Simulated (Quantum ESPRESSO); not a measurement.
Band energies of Pb2GeTeSe2

```
Pb2GeTeSe2
1.0
    4.25088     0.00000     0.00000
   -2.12544     3.68137     0.00000
    0.00000     0.00000    10.60925
Ge Se Te Pb
1 2 1 2
Direct
  0.00000   0.00000   0.00724
  0.33333   0.66667   0.15941
  0.00000   0.00000   0.50018
  0.66667   0.33333   0.86289
  0.66667   0.33333   0.31509
  0.33333   0.66667   0.65518
```

PBE (stringent potentials; Quantum ESPRESSO, PseudoDojo norm-conserving, 124 Ry, scalar-relativistic); path ΓMKΓALHA,LM,KH; energies in eV from the valence-band maximum.

```
k (1/Å)  point  band 65  band 66  band 67  band 68  band 69  band 70  band 71  band 72
-------  -----  -------  -------  -------  -------  -------  -------  -------  -------
0.00         Γ    -1.70    -1.26    -1.26    -0.71    -0.38     1.24     1.71     1.71
0.21              -1.81    -1.49    -1.20    -0.81    -0.20     0.97     1.63     1.69
0.43              -2.12    -1.86    -1.45    -0.83    -0.53     1.43     1.69     1.93
0.64              -2.32    -2.09    -1.76    -1.30    -1.02     1.55     1.89     2.27
0.85         M    -2.70    -2.39    -1.89    -1.52    -1.40     1.89     2.03     2.46
1.10              -2.89    -2.82    -2.42    -0.85    -0.68     1.17     1.53     2.79
1.35         K    -2.43    -2.37    -2.13    -1.96    -1.54     2.57     2.71     2.78
1.54              -3.17    -1.99    -1.74    -1.51    -0.94     1.65     1.97     2.63
1.74              -3.09    -1.62    -1.27    -1.15    -0.27     1.09     1.68     2.29
2.13              -1.72    -1.56    -1.30    -0.56    -0.41     1.12     1.40     1.90
2.33         Γ    -1.70    -1.26    -1.26    -0.71    -0.38     1.24     1.71     1.71
2.33         A    -1.55    -1.22    -1.22    -1.06    -0.11     0.71     1.38     1.38
2.67              -2.12    -1.44    -1.28    -0.96    -0.54     1.63     1.87     2.12
2.84              -2.44    -2.16    -1.87    -1.33    -0.39     1.17     1.83     2.65
3.01              -2.75    -2.51    -1.68    -1.40    -0.24     0.74     1.58     1.77
3.18         L    -2.84    -2.70    -1.44    -1.43     0.00     0.42     1.30     1.49
3.51              -3.24    -2.65    -1.19    -1.11    -0.69     1.14     2.00     2.14
3.68         H    -3.58    -3.52    -0.90    -0.71    -0.56     1.28     1.42     1.62
3.82              -3.22    -3.15    -1.18    -0.92    -0.63     1.48     1.67     1.83
4.10              -2.54    -2.19    -1.87    -1.33    -0.61     1.51     2.25     2.41
4.24              -2.29    -2.15    -1.12    -0.86    -0.59     1.28     1.71     1.97
4.38              -2.00    -1.77    -0.67    -0.64    -0.43     1.12     1.54     1.76
4.52              -1.72    -1.40    -0.93    -0.79    -0.33     0.88     1.67     1.96
4.66         A    -1.55    -1.22    -1.22    -1.06    -0.11     0.71     1.38     1.38
4.66         L    -2.84    -2.70    -1.44    -1.43     0.00     0.42     1.30     1.49
4.96         M    -2.70    -2.39    -1.89    -1.52    -1.40     1.89     2.03     2.46
4.96         K    -2.43    -2.37    -2.13    -1.96    -1.54     2.57     2.71     2.78
5.26         H    -3.58    -3.52    -0.90    -0.71    -0.56     1.28     1.42     1.62
```

The PBE gap is direct, 0.42 eV at L.

Spin-orbit coupling is left out; with 6p states at a band edge it can lower the gap by many tenths of an eV, most of a small gap.

Geometry relaxed with PBEsol.

The structure is a Materials Project entry; no match was found in the copy of COD used, and its stability was not checked.
